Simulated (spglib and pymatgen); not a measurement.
```cif
data_Co9In6S6
_chemical_formula_sum 'In6 Co9 S6'
_space_group_name_H-M_alt 'R-3m :H'
_space_group_IT_number 166
_space_group_name_Hall '-R 3 2"'
_cell_length_a 5.27626
_cell_length_b 5.27626
_cell_length_c 13.70902
_cell_angle_alpha 90.000
_cell_angle_beta 90.000
_cell_angle_gamma 120.000
loop_
_atom_site_label
_atom_site_type_symbol
_atom_site_symmetry_multiplicity
_atom_site_Wyckoff_symbol
_atom_site_fract_x
_atom_site_fract_y
_atom_site_fract_z
_atom_site_occupancy
In1 In 3 b 0.00000 0.00000 0.50000 1
In2 In 3 a 0.00000 0.00000 0.00000 1
Co1 Co 9 d 0.50000 0.50000 0.50000 1
S1 S 6 c 0.00000 0.00000 0.27771 1
```

Describe the stacking of atomic layers parallel to (100) and the surface mesh of an ideal cut.

Surface mesh 5.276 Å × 13.709 Å, angle 90.0°, area 72.33 Å². The stacking repeats (up to a lateral shift) every 1.523 Å. Layers (atoms within 0.1 Å grouped), per mesh:

```tsv
layer	height (Å)	atoms	gap to next (Å)
1	0.00	In2 S2 Co	0.76
2	0.76	Co2	0.76
```

Coordinates from mp-19804 of the Materials Project (computed, not measured). Analysis: spglib and pymatgen, 0.01 Å.
